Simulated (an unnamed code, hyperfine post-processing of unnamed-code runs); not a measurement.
# Ca2MnO3: paramagnetic NMR shifts

Wanted: contact shifts and dipolar anisotropies of 17O and 43Ca in paramagnetic Ca2MnO3 at 320 K.

Method: DFT, r2SCAN, plane-wave PAW, default files (PAW set soft_2), collinear spin, scalar-relativistic, in the unnamed code.

### 1. The structure

The structure is tetragonal, space group I4/mmm (No. 139). The conventional cell has a = 3.361 Å, b = 3.361 Å, c = 14.075 Å, α = 90.00°, β = 90.00°, γ = 90.00°. Nearest to Mn lie 6 O at 2.25 to 2.38 Å. Ca has 6 O at 2.28 to 2.51 Å nearest. Nearest to O lie 1 Mn at 2.25 Å and 5 Ca at 2.38 to 2.51 Å. Nearest to O lie 2 Ca at 2.28 Å and 4 Mn at 2.38 Å. Farther neighbours and most contacts between anions are not listed.

The cell is a computed entry of the Materials Project; it need not be the form that is stable at ambient conditions. The run's cell holds 12 atoms, a multiple of the primitive cell, so that one ion can be reversed against another. The atoms were relaxed beforehand at this level of theory at fixed cell, with all moments parallel.

### 2. The ferromagnetic state

With all Mn moments parallel, the spin density at each nucleus is that of the fully magnetised paramagnet.

input.yaml reads:

```yaml
crystal:
  lattice:
    - [0.0, -6.72262892, 0.0]
    - [3.36131446, 0.0, 0.0]
    - [-1.68065723, 1.68065723, 7.0377125]
  atoms:
    - { symbol: Mn, position: [0.0, 0.0, 0.0], spin: 5.0 }
    - { symbol: Mn, position: [0.5, 0.0, 0.0], spin: 5.0 }
    - { symbol: Ca, position: [0.3308910836, 0.6617808808, 0.3235617617] }
    - { symbol: Ca, position: [0.8308910836, 0.6617808808, 0.3235617617] }
    - { symbol: Ca, position: [0.1691089164, 0.3382191192, 0.6764382383] }
    - { symbol: Ca, position: [0.6691089164, 0.3382191192, 0.6764382383] }
    - { symbol: O, position: [0.0798941937, 0.1597871445, 0.3195742891] }
    - { symbol: O, position: [0.5798941937, 0.1597871445, 0.3195742891] }
    - { symbol: O, position: [0.4201058063, 0.8402128555, 0.6804257109] }
    - { symbol: O, position: [0.9201058063, 0.8402128555, 0.6804257109] }
    - { symbol: O, position: [0.25, 0.5, 0.0] }
    - { symbol: O, position: [0.75, 0.5, 0.0] }
magnetization:
  spin_polarized: true
kpoints:
  mp_grid: { grid: [4, 7, 7] }
scf:
  lower_state_search: "off"
  occupations: { method: fermi_dirac, width: 0.02 }
hamiltonian:
  xc: r2scan
output:
  efg:
    contact_densities: true
    quadrupole_moments_barn: { Mn: 0.33, Ca: -0.0408, O: -0.02558 }
  forces: false
  write_density: true
  write_potential: true
  elf: true
  volumetric_format: npy
```

Started as:

```bash
> dft run input.yaml --threads 4 --pin off --max-ram 8192MiB --backend cpu --events-out ev --progress --plain --runs-dir out
```

Numbers of over 12 decimals in the logs are rounded to 6 here.

What it wrote:

```text
[a pick of lines, long numbers rounded; other set-up, energy and force rows are left out]
Functional definition: r2SCAN
Crystal: 12 atoms, lattice volume = 159.030 Å³
Basis set: ecut = 500 eV, 4003 PW (Γ), exchange–correlation on 200×100×240 points (64 copies of the dense FFT grid, shifted against one another)
Symmetry: 8 space group operations
Magnetic group: BNS 139.531 (UNI 1191), of the structure as read, at distance tolerance 5.4e-5 Å
k-points: 60 of 196
Functional: x = r2scan, c = r2scan; τ floored in thin density (d = 2e-4 eV/Å³)
SCF iter   1: F=-18510.250314 eV  HF=-18526.871693 eV  |F-HF|=1.66e1  |Δ(HF+E_count)|=         —  Δρ=6.28e-2 (↑6.28e-2 ↓6.20e-2)  dr2=2.10e1  dr2_τ=1.07e-1  dr2_m=2.12e-1  M=9.970 μB ∫|m|=9.975 μB  β_m=0.30  ethr=3.10e-3  ⟨swp⟩=9.0  Hψ=39578  notcnv=0  defer=48
preconditioner: auto → Kerker (q_TF=auto, 2.550 Å⁻¹)  [metal: Δε(μ)=0.050 eV  Ē_g=15.005 eV  σ=0.020 eV  W_gap=0.43  n_scr=42 (ndim 8)  ℏωp=26.7 eV  f_vac=0.000  D(μ)=0.72/eV (n_scr^D=2)]
SCF iter   2: F=-18521.063661 eV  HF=-18524.037226 eV  |F-HF|=2.97e0  |Δ(HF+E_count)|=    2.83e0  Δρ=3.08e-2 (↑3.08e-2 ↓2.58e-2)  dr2=5.47e0  dr2_τ=8.60e-2  dr2_m=7.26e-2  M=10.000 μB ∫|m|=10.009 μB  β_m=1.20  ethr=3.10e-3  ⟨swp⟩=3.0  Hψ=18572  notcnv=0  defer=945
preconditioner: auto → Resta (q_TF=auto, 2.550 Å⁻¹)  ε∞=4.0  [insulator: Δε(μ)=0.989 eV  Ē_g=15.468 eV  σ=0.020 eV  W_gap=1.00  n_scr=42 (ndim 8)  ℏωp=26.7 eV  f_vac=0.000  D(μ)=0.00/eV (n_scr^D=0)  ε∞_Penn≈4.0]
SCF iter   3: F=-18522.572699 eV  HF=-18523.384898 eV  |F-HF|=8.12e-1  |Δ(HF+E_count)|=   6.52e-1  Δρ=1.84e-2 (↑1.59e-2 ↓1.84e-2)  dr2=2.39e0  dr2_τ=2.61e-2  dr2_m=9.25e-3  M=10.000 μB ∫|m|=10.034 μB  β_m=1.20  ethr=3.10e-3  ⟨swp⟩=3.0  Hψ=13510  notcnv=0  defer=964  κ⁻¹=1.0e0(r=1)
SCF iter   4: F=-18523.132082 eV  HF=-18523.251785 eV  |F-HF|=1.20e-1  |Δ(HF+E_count)|=   1.33e-1  Δρ=8.76e-3 (↑8.76e-3 ↓8.70e-3)  dr2=6.63e-1  dr2_τ=6.12e-3  dr2_m=2.53e-3  M=10.000 μB ∫|m|=10.048 μB  β_m=1.20  ethr=2.25e-3  ⟨swp⟩=3.8  Hψ=16644  notcnv=0  defer=949  κ⁻¹=1.1e-1(r=2)
SCF iter   5: F=-18523.283542 eV  HF=-18523.278858 eV  |F-HF|=4.68e-3  |Δ(HF+E_count)|=   2.71e-2  Δρ=4.34e-3 (↑4.34e-3 ↓4.13e-3)  dr2=1.06e-1  dr2_τ=1.81e-3  dr2_m=8.56e-4  M=10.000 μB ∫|m|=10.047 μB  β_m=1.20  ethr=6.25e-4  ⟨swp⟩=3.6  Hψ=15520  notcnv=0  defer=944  κ⁻¹=3.9e-2(r=3)
SCF iter   6: F=-18523.299024 eV  HF=-18523.295379 eV  |F-HF|=3.64e-3  |Δ(HF+E_count)|=   1.65e-2  Δρ=2.60e-3 (↑2.37e-3 ↓2.60e-3)  dr2=2.53e-2  dr2_τ=6.32e-4  dr2_m=1.07e-4  M=10.000 μB ∫|m|=10.049 μB  β_m=1.20  ethr=1.00e-4  ⟨swp⟩=3.4  Hψ=13602  notcnv=0  defer=945  κ⁻¹=4.0e-3(r=4)
SCF iter   7: F=-18523.302101 eV  HF=-18523.301022 eV  |F-HF|=1.08e-3  |Δ(HF+E_count)|=   5.64e-3  Δρ=8.94e-4 (↑8.94e-4 ↓7.85e-4)  dr2=3.28e-3  dr2_τ=7.59e-5  dr2_m=1.45e-4  M=10.000 μB ∫|m|=10.050 μB  β_m=1.20  ethr=2.39e-5  ⟨swp⟩=2.4  Hψ=12841  notcnv=0  defer=956  κ⁻¹=8.0e-4(r=5)
SCF iter   8: F=-18523.302526 eV  HF=-18523.302232 eV  |F-HF|=2.94e-4  |Δ(HF+E_count)|=   1.21e-3  Δρ=3.63e-4 (↑3.63e-4 ↓3.55e-4)  dr2=4.62e-4  dr2_τ=1.60e-5  dr2_m=6.28e-6  M=10.000 μB ∫|m|=10.048 μB  β_m=1.20  ethr=3.09e-6  ⟨swp⟩=2.5  Hψ=12876  notcnv=0  defer=954  κ⁻¹=1.5e-4(r=6)
SCF iter   9: F=-18523.302622 eV  HF=-18523.302503 eV  |F-HF|=1.19e-4  |Δ(HF+E_count)|=   2.72e-4  Δρ=2.17e-4 (↑2.12e-4 ↓2.17e-4)  dr2=1.46e-4  dr2_τ=6.17e-6  dr2_m=1.03e-6  M=10.000 μB ∫|m|=10.048 μB  β_m=1.20  ethr=4.35e-7  ⟨swp⟩=2.0  Hψ=11335  notcnv=0  defer=954  κ⁻¹=3.2e-5(r=7)
SCF iter  10: F=-18523.302648 eV  HF=-18523.302647 eV  |F-HF|=9.24e-7  |Δ(HF+E_count)|=   1.43e-4  Δρ=7.38e-5 (↑7.33e-5 ↓7.38e-5)  dr2=1.78e-5  dr2_τ=6.17e-7  dr2_m=4.59e-7  M=10.000 μB ∫|m|=10.048 μB  β_m=1.20  ethr=1.37e-7  ⟨swp⟩=2.0  Hψ=14775  notcnv=0  defer=954  κ⁻¹=6.2e-6(r=8)
SCF iter  11: F=-18523.302930 eV  HF=-18523.302933 eV  |F-HF|=2.99e-6  |Δ(HF+E_count)|=   2.86e-4  Δρ=2.99e-5 (↑2.99e-5 ↓2.78e-5)  dr2=2.77e-6  dr2_τ=7.08e-8  dr2_m=8.28e-8  M=10.000 μB ∫|m|=10.048 μB  β_m=1.20  ethr=1.68e-8  ⟨swp⟩=2.0  Hψ=14121  notcnv=0  defer=954  κ⁻¹=1.5e-6(r=8)
SCF iter  12: F=-18523.302931 eV  HF=-18523.302931 eV  |F-HF|=3.30e-7  |Δ(HF+E_count)|=   1.64e-6  Δρ=1.68e-5 (↑1.68e-5 ↓1.62e-5)  dr2=9.28e-7  dr2_τ=3.18e-8  dr2_m=7.14e-9  M=10.000 μB ∫|m|=10.048 μB  β_m=1.20  ethr=2.62e-9  ⟨swp⟩=2.1  Hψ=11813  notcnv=0  defer=954  κ⁻¹=1.0e-6(r=8)
SCF iter  13: F=-18523.302931 eV  HF=-18523.302931 eV  |F-HF|=2.37e-7  |Δ(HF+E_count)|=   9.99e-8  Δρ=6.93e-6 (↑6.42e-6 ↓6.93e-6)  dr2=1.07e-7  dr2_τ=6.17e-9  dr2_m=5.48e-9  M=10.000 μB ∫|m|=10.048 μB  β_m=1.20  ethr=8.76e-10  ⟨swp⟩=2.0  Hψ=13468  notcnv=0  defer=954  κ⁻¹=2.7e-6(r=8)
SCF iter  14: F=-18523.302931 eV  HF=-18523.302931 eV  |F-HF|=8.40e-8  |Δ(HF+E_count)|=   1.97e-7  Δρ=4.23e-6 (↑4.23e-6 ↓3.77e-6)  dr2=5.26e-8  dr2_τ=1.42e-9  dr2_m=5.36e-10  M=10.000 μB ∫|m|=10.048 μB  β_m=1.20  ethr=9.43e-11  ⟨swp⟩=11.6  Hψ=33821  notcnv=0  κ⁻¹=7.6e-7(r=8)
SCF iter  15: F=-18523.302931 eV  HF=-18523.302931 eV  |F-HF|=1.99e-8  |Δ(HF+E_count)|=   7.48e-8  Δρ=2.19e-6 (↑2.19e-6 ↓2.16e-6)  dr2=1.89e-8  dr2_τ=4.08e-10  dr2_m=1.83e-11  M=10.000 μB ∫|m|=10.048 μB  ethr=4.96e-11  ⟨swp⟩=2.1  Hψ=15520  notcnv=0
SCF 1 converged in 15 iterations: F = -18523.302931 eV  dr2 = 1.89e-8
SCF converged after 15 iterations
Magnetization: 10.0000 μB (58.0000 up, 48.0000 down)
Absolute magnetization: 10.0491 μB (∫|ρ↑−ρ↓|, with the PAW one-centre terms)
Per-site moments (μB) at R_I (Å): [(4.274777, 0.927742), (4.274777, 0.927742), (5.2404265661639316e-5, 0.939318), (5.240426566168888e-5, 0.939318), (5.240426566176803e-5, 0.939318), (5.240426566178125e-5, 0.939318), (0.041864, 0.927742), (0.041864, 0.927742), (0.041864, 0.927742), (0.041864, 0.927742), (0.145770, 0.939318), (0.145770, 0.939318)]
Free energy (F): -18523.302931 eV
Fermi energy:    10.541137 eV
--- PAW observables at the nuclei: V_zz in 10²¹ V/m², potentials from the cell's mean, atoms counted from 1 ---
  atom   1  Mn V_zz =    -3.359955   η = 0.0000   by run symmetry: allowed   C_q = -26.8103 MHz
            electrostatic potential = -3029.209351 V   contact ρ = 87686.512974 e/Å³   contact ρ_s (e/Å³): all electrons -2.742193, valence +7.513052
  atom   2  Mn V_zz =    -3.359955   η = 0.0000   by run symmetry: allowed   C_q = -26.8103 MHz
            electrostatic potential = -3029.209351 V   contact ρ = 87686.512974 e/Å³   contact ρ_s (e/Å³): all electrons -2.742193, valence +7.513052
  atom   3  Ca V_zz =    +0.385007   η = 0.0002   by run symmetry: allowed   C_q = -0.3798 MHz
            electrostatic potential = -2217.064774 V   contact ρ = 41204.388606 e/Å³   contact ρ_s (e/Å³): all electrons -0.000617, valence -0.000230
  atom   4  Ca V_zz =    +0.385007   η = 0.0002   by run symmetry: allowed   C_q = -0.3798 MHz
            electrostatic potential = -2217.064774 V   contact ρ = 41204.388606 e/Å³   contact ρ_s (e/Å³): all electrons -0.000617, valence -0.000230
  atom   5  Ca V_zz =    +0.385007   η = 0.0002   by run symmetry: allowed   C_q = -0.3798 MHz
            electrostatic potential = -2217.064774 V   contact ρ = 41204.388606 e/Å³   contact ρ_s (e/Å³): all electrons -0.000617, valence -0.000230
  atom   6  Ca V_zz =    +0.385007   η = 0.0002   by run symmetry: allowed   C_q = -0.3798 MHz
            electrostatic potential = -2217.064774 V   contact ρ = 41204.388606 e/Å³   contact ρ_s (e/Å³): all electrons -0.000617, valence -0.000230
  atom   7  O  V_zz =    +3.202404   η = 0.0001   by run symmetry: allowed   C_q = -1.9808 MHz
            electrostatic potential = -624.883512 V   contact ρ = 2151.586973 e/Å³   contact ρ_s (e/Å³): all electrons +0.391879, valence +0.459325
  atom   8  O  V_zz =    +3.202404   η = 0.0001   by run symmetry: allowed   C_q = -1.9808 MHz
            electrostatic potential = -624.883512 V   contact ρ = 2151.586973 e/Å³   contact ρ_s (e/Å³): all electrons +0.391879, valence +0.459325
  atom   9  O  V_zz =    +3.202404   η = 0.0001   by run symmetry: allowed   C_q = -1.9808 MHz
            electrostatic potential = -624.883512 V   contact ρ = 2151.586973 e/Å³   contact ρ_s (e/Å³): all electrons +0.391879, valence +0.459325
  atom  10  O  V_zz =    +3.202404   η = 0.0001   by run symmetry: allowed   C_q = -1.9808 MHz
            electrostatic potential = -624.883512 V   contact ρ = 2151.586973 e/Å³   contact ρ_s (e/Å³): all electrons +0.391879, valence +0.459325
  atom  11  O  V_zz =    -5.721630   η = 0.0001   by run symmetry: allowed   C_q = +3.5390 MHz
            electrostatic potential = -624.668120 V   contact ρ = 2152.475067 e/Å³   contact ρ_s (e/Å³): all electrons +1.696663, valence +1.915643
  atom  12  O  V_zz =    -5.721630   η = 0.0001   by run symmetry: allowed   C_q = +3.5390 MHz
            electrostatic potential = -624.668120 V   contact ρ = 2152.475067 e/Å³   contact ρ_s (e/Å³): all electrons +1.696663, valence +1.915643
--- Band table (eV; the first three rows and the last of 120) ---
  k-point 0 ↑: bands = ["-74.8825", "-74.8818", "-42.4052", "-42.3925", "-42.3925", "-42.3913", "-42.3332", "-42.3322", "-31.0852", "-31.0262", "-31.0161", "-31.0149", "-12.1077", "-12.0970", "-11.8013", "-11.4995", "-11.2605", "-11.2414", "-11.1643", "-11.1643", "-11.0695", "-11.0695", "-11.0468", "-11.0451", "-9.0677", "-8.6083", "-8.4634", "-8.3965", "-7.7593", "-7.6960", "3.7904", "4.7852", "5.0306", "5.1085", "5 [...]
  k-point 1 ↑: bands = ["-74.8825", "-74.8818", "-42.4052", "-42.3925", "-42.3925", "-42.3913", "-42.3332", "-42.3322", "-31.0849", "-31.0265", "-31.0161", "-31.0149", "-12.1154", "-12.0889", "-11.7796", "-11.5004", "-11.2935", "-11.2409", "-11.1646", "-11.1646", "-11.0693", "-11.0693", "-11.0468", "-11.0451", "-9.0246", "-8.6210", "-8.4640", "-8.4167", "-7.7485", "-7.7063", "3.7959", "4.7953", "5.0586", "5.1085", "5 [...]
  k-point 2 ↑: bands = ["-74.8825", "-74.8818", "-42.4052", "-42.3925", "-42.3925", "-42.3913", "-42.3332", "-42.3322", "-31.0843", "-31.0271", "-31.0161", "-31.0149", "-12.1180", "-12.0860", "-11.7177", "-11.5009", "-11.3798", "-11.2407", "-11.1651", "-11.1651", "-11.0687", "-11.0687", "-11.0468", "-11.0451", "-8.9122", "-8.6490", "-8.4790", "-8.4643", "-7.7389", "-7.7156", "3.7990", "4.8019", "5.1086", "5.1674", "5 [...]
  k-point 59 ↓: bands = ["-68.4539", "-68.4539", "-36.0088", "-36.0088", "-35.9994", "-35.9994", "-35.9341", "-35.9341", "-31.0052", "-31.0048", "-30.9953", "-30.9949", "-11.8490", "-11.8418", "-11.8036", "-11.7942", "-11.4711", "-11.4611", "-11.2952", "-11.2920", "-11.2325", "-11.2321", "-11.2106", "-11.1976", "-8.2794", "-8.2575", "-8.0644", "-8.0323", "-7.9488", "-7.9374", "4.9354", "4.9492", "5.7763", "5.7796", " [...]
```

The job ended after 56 s (4 threads of Arm Neoverse V2, shared host; peak memory 1.7 GiB; 3.6 min of CPU time).

The cell holds 10.00 μB on 2 Mn, so S = 2.50. The contact field is B = (2μ₀/3) μB ρ_s, 7.769 T for 1 e/Å³, and A_iso = γB/(2πS) sums over all ions. The valence part leaves out the polarisation of the shells that the files keep in the core (H has none; for Li and Na most or all inner electrons count as valence):

```
site  atom  atoms in cell                                 links to Mn  field (T)  valence part (T)  A_iso (MHz)
O(1)     7              4                    bonded to 1 Mn at 2.25 Å       3.04              3.57        -7.03
O(2)    11              2                    bonded to 4 Mn at 2.38 Å       13.2              14.9        -30.4
  Ca     3              4  5 Mn through links of 90° (8) and 180° (1)   -0.00479          -0.00179      0.00550
```

Spin density in the ab plane at fractional z = 0.000, with atoms of Mn and O within 0.2 Å of it.

Ten even steps from '0' (0.0 e/Å³) to '9' (7.8 e/Å³), each cell a mean:
```
6200000026410000014
1000000001100000000
0000000000000000000
0000000000000000000
0000000000000000000
0000000000000000000
0000000000000000000
3100000013200000002
9300000039710000016
```
Columns run along a (6.7 Å), rows up along b (3.4 Å). Atoms in or near the plane, at fractional coordinates: Mn at (0.00, 0.00), Mn at (0.50, 0.00), O at (0.25, 0.50), O at (0.75, 0.50).

### 3. One ion reversed at a time

Above the ordering point the moments are not free: their couplings set the Weiss constant, which scales every shift. Reversing one ion measures these couplings, and shows at once how much of each shift that ion sends.

Edit input.yaml of step 2 so:

```diff
@@ -6,4 +6,4 @@
   atoms:
-    - { symbol: Mn, position: [0.0, 0.0, 0.0], spin: 5.0 }
-    - { symbol: Mn, position: [0.5, 0.0, 0.0], spin: 5.0 }
+    - { symbol: Mn, position: [0.0, 0.0, 0.0], spin: -4.3 }
+    - { symbol: Mn, position: [0.5, 0.0, 0.0], spin: 4.3 }
     - { symbol: Ca, position: [0.3308910836, 0.6617808808, 0.3235617617] }
@@ -32,5 +32 @@
   forces: false
-  write_density: true
-  write_potential: true
-  elf: true
-  volumetric_format: npy
```

What it wrote:

```text
[a pick of lines, long numbers rounded; other set-up, energy and force rows are left out]
[...]
atom   1  Mn V_zz =    -3.356603   η = 0.0079   by run symmetry: allowed   C_q = -26.7836 MHz
[...]
atom   2  Mn V_zz =    -3.356603   η = 0.0079   by run symmetry: allowed   C_q = -26.7836 MHz
[...]
atom   3  Ca V_zz =    +0.389578   η = 0.0012   by run symmetry: allowed   C_q = -0.3843 MHz
[...]
atom   4  Ca V_zz =    +0.389578   η = 0.0012   by run symmetry: allowed   C_q = -0.3843 MHz
[...]
atom   5  Ca V_zz =    +0.389578   η = 0.0012   by run symmetry: allowed   C_q = -0.3843 MHz
[...]
atom   6  Ca V_zz =    +0.389578   η = 0.0012   by run symmetry: allowed   C_q = -0.3843 MHz
[...]
atom   7  O  V_zz =    +3.275185   η = 0.0044   by run symmetry: allowed   C_q = -2.0258 MHz
[...]
atom   8  O  V_zz =    +3.275185   η = 0.0044   by run symmetry: allowed   C_q = -2.0258 MHz
[...]
atom   9  O  V_zz =    +3.275185   η = 0.0044   by run symmetry: allowed   C_q = -2.0258 MHz
[...]
atom  10  O  V_zz =    +3.275185   η = 0.0044   by run symmetry: allowed   C_q = -2.0258 MHz
[...]
atom  11  O  V_zz =    -5.848559   η = 0.0166   by run symmetry: allowed   C_q = +3.6175 MHz
[...]
atom  12  O  V_zz =    -5.848559   η = 0.0166   by run symmetry: allowed   C_q = +3.6175 MHz
[...]
```

The job ended after 24 s (4 threads; peak memory 1.6 GiB; 93 s of CPU time).

The parallel state has -18523.3029 eV at zero smearing. Each flip reverses one ion with all its periodic images. It gives an energy and, by half the change of the contact field, the share of that set of ions in each shift at 320 K (ppm; atoms of one site can get unlike shares):

```csv
atom reversed,energy (eV),change (meV),O(1),O(2),Ca
Mn1,-18523.3728,-69.9,1160 / 13800,32300,-675 / 652
```

In mean-field theory Θ = ΔE (S + 1) / (6 S k_B): Θ = -189 K. Couplings between an ion and its own images are missing, and in this cell images lie no farther than 1.2 times the shortest distance between magnetic ions, so couplings that may matter are lost and this Θ is not relied on. Θ = 0 is used for the shifts.

### 4. Other levels of theory

Spin transfer to the ligands hangs on how far the functional delocalises the open shell, so other levels show how much the fields depend on it.

Contact fields (T) with all moments parallel; times on 4 threads of Arm Neoverse V2, shared host. HSE06 ran on a 3×5×5 mesh, against 4×7×7 for the first row. Each level takes the cutoff that its files ask for.

| level | moment (μB) | time | O(1) | O(2) | Ca |
| --- | --- | --- | --- | --- | --- |
| r2SCAN | 10.00 | 56 s | 3.04 | 13.2 | -0.00479 |
| PBEsol +U Mn 3 eV | 10.00 | 23 s | 2.23 | 10.0 | 0.351 |
| PBEsol | 10.00 | 31 s | 2.59 | 12.1 | 0.482 |
| HSE06 | 10.00 | 2.5 min | 2.43 | 10.6 | -0.0475 |

### 5. From fields to shifts

The shift is δ = B · g μB (S + 1) / (3 k_B (T − Θ)) with g = 2; at 320 K and Θ = 0 K one tesla gives 4898 ppm. The anisotropy is a sum over point dipoles on the Mn ions, scaled alike; on atoms bound to Mn, spin in their own p shell adds an anisotropy that this leaves out.

```
site  nucleus  δ_iso (ppm)  with the calculated Θ  reduced anisotropy (ppm)  asymmetry
O(1)      17O        14900                   9370                      4220       0.00
O(2)      17O        64600                  40600                     -7480       0.00
  Ca     43Ca          -23                    -15                      1400       0.00
```

The reduced anisotropy is δ_zz − δ_iso, with zz the principal value farthest from δ_iso. The Weiss constant adds its own doubt: exchange couplings from semilocal functionals can miss even their sign, and a Θ lower by 100 K would lower every shift by 24 %.

### 6. Outcome

| Property | Result |
| --- | --- |
| spin of Mn | 2.50 |
| Weiss constant, mean field (rough, not used) | -189 K |
| 17O contact shift at 320 K, Θ = 0 K | 14900, 64600 ppm |
| 43Ca contact shift at 320 K, Θ = 0 K | -23 ppm |

**Reading.** At 320 K the Mn moments shift 17O on O(1) by 14900 ppm, 17O on O(2) by 64600 ppm and 43Ca on Ca by -23 ppm, scaled with a pure Curie law. No measured Weiss constant is at hand, and the one from single flips is too rough to scale with, so the shifts are given for a pure Curie law; the couplings found are strong, so their size is uncertain by a factor of two or more. The flip reverses only 2 of the 4 nearest couplings; if all are alike and farther ones are small, Θ would be near -379 K, and at 320 K every shift would be 0.46 times the value at Θ = 0. The calculated Θ of -189 K would multiply them by 0.63. Over the levels shown that keep the moment, the field at O(1) runs from 2.23 T (PBEsol +U Mn 3 eV) to 3.04 T (r2SCAN); among the sites in the table it changes sign at Ca. On Ca the levels differ even in sign, so neither size nor sign of that shift is settled. 2 further runs of this session (trial settings, or flips that did not finish) are not shown. All this holds only well above the ordering temperature and the strongest exchange, neither of which is computed. The orbital (chemical) shift and the pseudocontact shift from g anisotropy are not included. For anions bound to the magnetic ion the point-dipole anisotropy lacks the spin in their own p orbitals, and their lines are broad and relax fast. The dipole sum is for a spherical crystallite; bulk susceptibility, which broadens real lines, and quadrupolar couplings are left out.

[Logs are printed without paths, hosts, clocks, repeated set-up lines and the standing remarks that a program may print on its own settings, such as how far it seeks lower states.]

[Hosts, paths, dates, database ids (printed as entryN), source tags and the programs' standing remarks are cut or masked in the printed files.]
